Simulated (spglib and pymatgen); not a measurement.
## TmSnRh in P-62m

Space group P-62m (No. 189); a = b = 7.5380 Å, c = 3.7109 Å, α = β = 90.00°, γ = 120.00°

```json
[
 {"atom": "Tm", "site": "3f", "symmetry": "m2m", "x": "0.0000", "y": "0.4030", "z": "0.0000"},
 {"atom": "Sn", "site": "3g", "symmetry": "m2m", "x": "0.2660", "y": "0.2660", "z": "0.5000"},
 {"atom": "Rh", "site": "2d", "symmetry": "-6..", "x": "0.3333", "y": "0.6667", "z": "0.5000"},
 {"atom": "Rh", "site": "1a", "symmetry": "-62m", "x": "0.0000", "y": "0.0000", "z": "0.0000"}
]
```

Task: Describe the stacking of atomic layers parallel to (001) and the surface mesh of an ideal cut.

Result: Surface mesh 7.538 Å × 7.538 Å, angle 120.0°, area 49.21 Å². The stacking repeats (up to a lateral shift) every 3.711 Å. Layers (atoms within 0.1 Å grouped), per mesh:

```csv
layer,height (Å),atoms,gap to next (Å)
1,0.00,Rh Tm3,1.86
2,1.86,Rh2 Sn3,1.86
```

Coordinates from mp-11974 of the Materials Project (computed, not measured). By spglib and pymatgen, symprec 0.01 Å.
